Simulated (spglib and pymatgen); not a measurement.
This cell was written in a non-standard basis with a shifted origin.

```xyz
22
Lattice="-2.7034 -5.2758 4.7453 2.1494 4.2726 -12.2519 5.6706 -2.4250 -11.6167" Properties=species:S:1:pos:R:3 pbc="T T T"
Hf     1.6384    -3.6332    -7.6728
Hf     2.9901    -0.9953   -10.0455
Hf     2.7131    -1.4968   -13.7987
Hf    -0.1222    -0.2843    -7.9904
La     4.0648     1.1411   -16.1714
La     0.1548     0.2173    -4.2371
La    -1.1969    -2.4207    -1.8645
La     1.2295     2.3536   -10.3631
O      2.7766    -2.5159    -6.3356
O      3.4270    -5.2020   -11.4359
O     -0.1501    -2.0643    -3.9097
O      4.8701    -1.8032   -10.4261
O      3.2722    -4.9216    -7.6212
O      1.1101    -0.1873    -9.6649
O      3.4302     0.9356   -10.6858
O      1.1787    -5.6343    -3.5307
O      2.7081     2.9311   -12.4697
O      3.2036     0.5254   -13.7554
O      1.3367     0.2229    -6.5953
O      2.0982    -1.6320   -11.8149
O      4.6435    -2.2134   -13.4956
O      2.5500    -2.9261    -9.4051
```

Q: Reduce this cell to its standard setting and name the space group.

A: Cubic, point group m-3m, Pearson symbol cF88; the primitive cell holds 22 atoms. Sites, in one of the equivalent choices of origin:

Space group Fd-3m, origin choice 1 (No. 227); a = 10.739 Å, b = 10.739 Å, c = 10.739 Å, α = 90.00°, β = 90.00°, γ = 90.00°

| atom | site | symmetry | x | y | z |
|---|---|---|---|---|---|
| La | 16d | .-3m | 0.6250 | 0.6250 | 0.6250 |
| Hf | 16c | .-3m | 0.1250 | 0.1250 | 0.1250 |
| O | 8b | -43m | 0.5000 | 0.5000 | 0.5000 |
| O | 48f | 2.mm | 0.0000 | 0.0000 | 0.2045 |

The structure is the DFT-relaxed one (GGA, GGA+U or r2SCAN) of Materials Project entry mp-12533. Analysis: spglib and pymatgen, 0.01 Å.
